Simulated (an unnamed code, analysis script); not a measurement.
## Integrating the holding field of Ruthenium

Runs at fixed total moment give both an energy and the field that holds the moment. Check by hand that one is the integral of the other for Ruthenium, and predict a withheld energy.

Main program and level: unnamed code; PBE, PAW set soft_1.

### Step 1. Set-up

The structure is hexagonal, space group P6_3/mmc (No. 194). Conventional cell: a = 2.706 Å, b = 2.706 Å, c = 4.282 Å, α = 90.00°, β = 90.00°, γ = 120.00°. Nearest to Ru lie 12 Ru at 2.65 to 2.71 Å.

The cell of this run holds 2 atoms, 2 of them with a starting moment; values «a cell» refer to the cell of the run in question.

### Step 2. One of the runs

Contents of input.yaml:

```yaml
crystal:
  lattice:
    - [2.7058, 0.0, 0.0]
    - [-1.3529, 2.3432915376, 0.0]
    - [0.0, 0.0, 4.2819]
  atoms:
    - { symbol: Ru, position: [0.3333333333, 0.6666666667, 0.25], spin: 0.1 }
    - { symbol: Ru, position: [0.6666666667, 0.3333333333, 0.75], spin: 0.1 }
magnetization:
  spin_polarized: true
  initial_magnetization: 0.2
  spin_locking: { lock_magnetization: hard }
kpoints:
  mp_grid: { grid: [16, 16, 9] }
hamiltonian:
  xc: pbe
  pseudopotentials: { kind: paw, paw: { folder: soft_1 } }
scf:
  occupations: { method: fermi_dirac, width: 0.05 }
  max_iter: 120
  convergence: { dr2_threshold: 1.0e-08 }
  lower_state_search: "off"
basis:
  ecutwfc: 420.0
```

On the command line:

```console
> dft run input.yaml --threads 1 --pin off --max-ram 2560MiB --backend cpu --events-out ev --progress --plain --runs-dir out
```

Numbers of over 12 decimals in the logs are rounded to 6 here.

Output:

```text
Engine: dft, x86_64-unknown-linux-gnu
Pseudopotentials: kind: paw
Pseudopotential: Ru, paw, valence charge 16, recommended cutoff 420 eV (normal), soft_1/Ru.paw
Functional definition: PBE
  parameter kappa = 0.804
  parameter beta = 0.066725
  exchange = pbe_x(kappa = kappa, mu = beta*pi^2/3)
  correlation = pbe_c(beta = beta)
Crystal: 2 atoms, lattice volume = 27.149 Å³
[...]
E_nonlocal   = 824.890111
  E_hartree    = 841.759673
  E_xc         = -340.326321
  E_vxc        = -430.410558  (∫ρ·V_xc dr)
  E_paw        = -7002.962324  (= ΣΔE_a)
  E_vpaw       = -571.984166  (= ΣTr[D̂ρ^β])
  E_aug_tail   = 0.001248  (compensation charges beyond the density's cutoff)
  E_ewald      = -4462.455271
  E_smearing   = -0.013410  (= −TS)
  E_closure    = 0.000000  (closes the sum)
  Σ components = -11757.459588   (vs F -11757.459588, Δ=0.00e0)
[key lines of the parts left out:]
SCF converged after 9 iterations
Magnetization: 0.2000 μB (16.1000 up, 15.9000 down)
Free energy (F): -11757.459588 eV
Fermi energy:    23.345111 (↑ 23.449598, ↓ 23.240624) eV
```

Run time: 19 s. Hardware: 1 thread of Intel Xeon at 2.50GHz (Skylake/Cascade Lake), shared host; peak memory 0.37 GiB.

### Step 3. The table

The runs differ in the fixed total moment M alone. Energies count from a run without spin. The field is B = (E_F↑ − E_F↓)/2μB.

| M (μB a cell) | E (meV a cell) | B (T) |
| --- | --- | --- |
| 0.2 | 10.91 | 1805 |
| 0.4 | 39.92 | 3141 |
| 0.6 | 82.95 | 4302 |
| 0.8 | 140.70 | 5720 |
| 1 | 214.85 | 7080 |
| 1.2 | 305.04 | 8495 |
| 1.4 | 410.51 | 9683 |
| 1.6 | ? | 10730 |
| 1.8 | 658.72 | 11717 |

Wanted: E at M = 1.6 μB.

### Step 4. The relation

Moving δN electrons from the down to the up channel costs (E_F↑ − E_F↓) δN and raises M by 2 μB δN, so dE/dM = (E_F↑ − E_F↓)/2μB = B, and one tesla is 0.05788 meV per μB. Between neighbours the trapezoid rule gives ΔE ≈ ½ (B₁ + B₂) ΔM × 0.05788:

| from M | to M | ΔE by the rule (meV) | ΔE of the runs (meV) |
| --- | --- | --- | --- |
| 0.2 | 0.4 | 28.63 | 29.01 |
| 0.4 | 0.6 | 43.08 | 43.03 |
| 0.6 | 0.8 | 58.01 | 57.75 |
| 0.8 | 1 | 74.09 | 74.15 |
| 1 | 1.2 | 90.15 | 90.19 |
| 1.2 | 1.4 | 105.22 | 105.47 |
| 1.4 | 1.6 | 118.16 | ? |
| 1.6 | 1.8 | 129.93 | ? |

So E(1.6) ≈ 410.51 + ½ × (9683 + 10730) × 0.2 × 0.05788 = 528.7 meV.

### Step 5. Outcome

* predicted energy: 529 meV
* computed energy: 529 meV

In words: The rule predicts 528.7 meV, and the run gave 528.7 meV; the trapezoid rule takes B as linear between the points. The field is positive throughout, so E rises with M over the whole range and no moment in it is held without a field. Only parallel starts were used; spin–orbit coupling and spin fluctuations are left out. Energies are free energies at a smearing of 0.05 eV, and with partly filled levels differences shift, at times strongly, as the smearing goes to zero. In doubt: the program's search for lower states was switched off, so a lower magnetic state than those reached may exist.

[Logs and program files are shortened in this print: banners, set-up blocks, solver, clock and traceback lines can be left out without a mark of their own.]

[Logs are printed without paths, hosts, clocks, repeated set-up lines and the standing remarks that a program may print on its own settings, such as how far it seeks lower states.]

[Hosts, paths, dates, database ids (printed as entryN), source tags and the programs' standing remarks are cut or masked in the printed files.]
